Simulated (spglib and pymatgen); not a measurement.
Space group P-62m (No. 189); a = b = 10.842 Å, c = 5.387 Å, α = β = 90.00°, γ = 120.00°

```json
[
 {"atom": "Pr", "site": "3f", "symmetry": "m2m", "x": "0.2072", "y": "0.2072", "z": "0.0000"},
 {"atom": "Pr", "site": "6k", "symmetry": "m..", "x": "0.2715", "y": "0.4583", "z": "0.5000"},
 {"atom": "Pr", "site": "3f", "symmetry": "m2m", "x": "0.0000", "y": "0.4227", "z": "0.0000"},
 {"atom": "Mn", "site": "3g", "symmetry": "m2m", "x": "0.8474", "y": "0.8474", "z": "0.5000"},
 {"atom": "Mn", "site": "2c", "symmetry": "-6..", "x": "0.3333", "y": "0.6667", "z": "0.0000"},
 {"atom": "C", "site": "3g", "symmetry": "m2m", "x": "0.6780", "y": "0.6780", "z": "0.5000"},
 {"atom": "C", "site": "3g", "symmetry": "m2m", "x": "0.1975", "y": "0.1975", "z": "0.5000"},
 {"atom": "C", "site": "3g", "symmetry": "m2m", "x": "0.5547", "y": "0.5547", "z": "0.5000"},
 {"atom": "C", "site": "6j", "symmetry": "m..", "x": "0.2871", "y": "0.4851", "z": "0.0000"}
]
```

List the strongest reflections for neutron radiation (λ = 1.5401 Å).

Simulated powder pattern, neutron, λ = 1.5401 Å (kinematic, ideal powder, no thermal factors, coherent scattering alone; the 30 strongest lines at most, above 1 %, up to 2θ = 90°):

```json
[
 {"2θ (°)": "9.41", "I/Imax (%)": "20", "hkl": "(1 0 -1 0)"},
 {"2θ (°)": "16.33", "I/Imax (%)": "27", "hkl": "(1 1 -2 0)"},
 {"2θ (°)": "23.25", "I/Imax (%)": "15", "hkl": "(1 1 -2 1)"},
 {"2θ (°)": "25.06", "I/Imax (%)": "32", "hkl": "(2 1 -3 0)"},
 {"2θ (°)": "33.01", "I/Imax (%)": "96", "hkl": "(2 2 -4 0)"},
 {"2θ (°)": "33.06", "I/Imax (%)": "15", "hkl": "(3 0 -3 1)"},
 {"2θ (°)": "33.22", "I/Imax (%)": "58", "hkl": "(0002)"},
 {"2θ (°)": "34.40", "I/Imax (%)": "20", "hkl": "(3 1 -4 0)"},
 {"2θ (°)": "37.09", "I/Imax (%)": "10", "hkl": "(2 2 -4 1)"},
 {"2θ (°)": "37.23", "I/Imax (%)": "11", "hkl": "(1 1 -2 2)"},
 {"2θ (°)": "38.30", "I/Imax (%)": "40", "hkl": "(4 0 -4 0)"},
 {"2θ (°)": "42.07", "I/Imax (%)": "25", "hkl": "(2 1 -3 2)"},
 {"2θ (°)": "45.29", "I/Imax (%)": "16", "hkl": "(3 2 -5 1)"},
 {"2θ (°)": "47.54", "I/Imax (%)": "100", "hkl": "(2 2 -4 2)"},
 {"2θ (°)": "48.57", "I/Imax (%)": "21", "hkl": "(3 1 -4 2)"},
 {"2θ (°)": "51.59", "I/Imax (%)": "48", "hkl": "(4 0 -4 2)"},
 {"2θ (°)": "59.98", "I/Imax (%)": "10", "hkl": "(5 0 -5 2)"},
 {"2θ (°)": "61.75", "I/Imax (%)": "14", "hkl": "(3 3 -6 2)"},
 {"2θ (°)": "62.62", "I/Imax (%)": "14", "hkl": "(4 2 -6 2)"},
 {"2θ (°)": "69.75", "I/Imax (%)": "17", "hkl": "(0004)"},
 {"2θ (°)": "72.51", "I/Imax (%)": "42", "hkl": "(6 2 -8 0)"},
 {"2θ (°)": "76.51", "I/Imax (%)": "18", "hkl": "(7 1 -8 0)"},
 {"2θ (°)": "79.36", "I/Imax (%)": "47", "hkl": "(2 2 -4 4)"},
 {"2θ (°)": "79.78", "I/Imax (%)": "15", "hkl": "(5 3 -8 2)+(7 0 -7 2)"},
 {"2θ (°)": "80.14", "I/Imax (%)": "10", "hkl": "(3 1 -4 4)"},
 {"2θ (°)": "82.12", "I/Imax (%)": "73", "hkl": "(6 2 -8 2)"},
 {"2θ (°)": "82.48", "I/Imax (%)": "25", "hkl": "(4 0 -4 4)"},
 {"2θ (°)": "83.59", "I/Imax (%)": "12", "hkl": "(6 3 -9 1)"},
 {"2θ (°)": "86.00", "I/Imax (%)": "32", "hkl": "(7 1 -8 2)"},
 {"2θ (°)": "89.08", "I/Imax (%)": "17", "hkl": "(5 4 -9 2)"}
]
```

Structure: Materials Project mp-1209974, relaxed with DFT. Analysis: spglib and pymatgen, 0.01 Å.
